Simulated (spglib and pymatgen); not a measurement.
An unreduced description of a crystal follows.

```xyz
34
Lattice="4.3505 7.5353 0.0000 0.0000 10.0470 7.4868 -4.3505 -2.5118 14.9736" Properties=species:S:1:pos:R:3 pbc="T T T"
Mg     0.5619    12.1758    16.7013
Mg     0.5619     7.1523    12.9579
O     -2.0685     9.3837    16.8945
O     -0.0777    10.6848    10.7776
O      2.1729    12.3675    10.7776
O     -1.0772     6.9770    14.1607
O      3.9409    10.9635     3.2908
O      1.5332    10.8441     6.6739
O      3.3013    14.8792     7.0342
O     -1.1180     2.3484     8.0719
O     -2.1088     9.8836    19.3021
O      1.1791    13.8057    13.1511
O      2.2009     6.9770     2.9305
O     -0.0879     5.5878    11.8153
O     -2.7586     5.9856    15.5587
O      1.5333     8.4517     7.0342
O     -0.5411     5.8029     9.4077
O      1.2014     5.6613     7.0342
O     -2.6857     3.2911    13.1511
O      3.1922     9.3837     5.6643
O     -3.1388     3.0760    15.5587
O     -0.4682     8.4974    11.8153
O     -0.1058     3.6360    10.4173
O     -3.1209     1.1242    14.1607
O     -0.0553     8.7822     9.4077
O     -0.4095    10.8441    17.9041
S     -1.2555     9.7007    18.1409
S     -0.6730     4.9403    10.6541
S      1.8601    14.3513    14.3975
S      2.3793     9.7007     6.9107
S     -0.7364     9.3277    10.6541
S     -2.5538     2.4286    14.3975
Sn     0.5619     7.1523     8.3041
Sn     0.5619    12.1758    12.0475
```

Reduce this cell to its standard setting and name the space group.

Trigonal, point group 3m, Pearson symbol hR34; the primitive cell holds 34 atoms. Sites, in one of the equivalent choices of origin:

Space group R3c, hexagonal axes (No. 161); a = b = 8.701 Å, c = 22.460 Å, α = β = 90.00°, γ = 120.00°

```
atom  site  symmetry       x       y       z
----  ----  --------  ------  ------  ------
Mg      6a        3.  0.0000  0.0000  0.1458
Sn      6a        3.  0.0000  0.0000  0.3530
S      18b         1  0.3731  0.0446  0.0817
O      18b         1  0.1785  0.2076  0.1966
O      18b         1  0.2163  0.1791  0.3038
O      18b         1  0.2000  0.0233  0.0922
O      18b         1  0.0254  0.1979  0.4095
```

The structure is the DFT-relaxed one (GGA, GGA+U or r2SCAN) of Materials Project entry mp-2713729. By spglib and pymatgen, symprec 0.01 Å.
